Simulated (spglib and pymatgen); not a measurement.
## Cs$_{2}$Cu$_{3}$SnF$_{12}$ in R-3m

```cif
data_Cs6Cu9F36Sn3
_chemical_formula_sum 'Cs6 Cu9 Sn3 F36'
_space_group_name_H-M_alt 'R-3m :H'
_space_group_IT_number 166
_space_group_name_Hall '-R 3 2"'
_cell_length_a 7.21076
_cell_length_b 7.21076
_cell_length_c 20.98882
_cell_angle_alpha 90.000
_cell_angle_beta 90.000
_cell_angle_gamma 120.000
loop_
_atom_site_label
_atom_site_type_symbol
_atom_site_symmetry_multiplicity
_atom_site_Wyckoff_symbol
_atom_site_fract_x
_atom_site_fract_y
_atom_site_fract_z
_atom_site_occupancy
Cs1 Cs 6 c 0.00000 0.00000 0.10645 1
Cu1 Cu 9 e 0.00000 0.50000 0.00000 1
Sn1 Sn 3 b 0.00000 0.00000 0.50000 1
F1 F 18 h 0.40371 0.20185 0.01528 1
F2 F 18 h 0.06646 0.53323 0.11331 1
```

Q: Do the factor-group analysis of the Γ-point phonons.

A: Point group -3m, 18 atoms in the primitive cell, 54 modes. Γ = 5A1g + 2A2g + 7Eg + 3A1u + 8A2u + 11Eu. Acoustic: A2u + Eu. IR active: 7A2u + 10Eu. Raman active: 5A1g + 7Eg. Silent: 2A2g + 3A1u. (Labels as in phonopy's character tables, standard setting.)

Structure: Materials Project mp-1106088, relaxed with DFT. (spglib and pymatgen; tolerance 0.01 Å.)
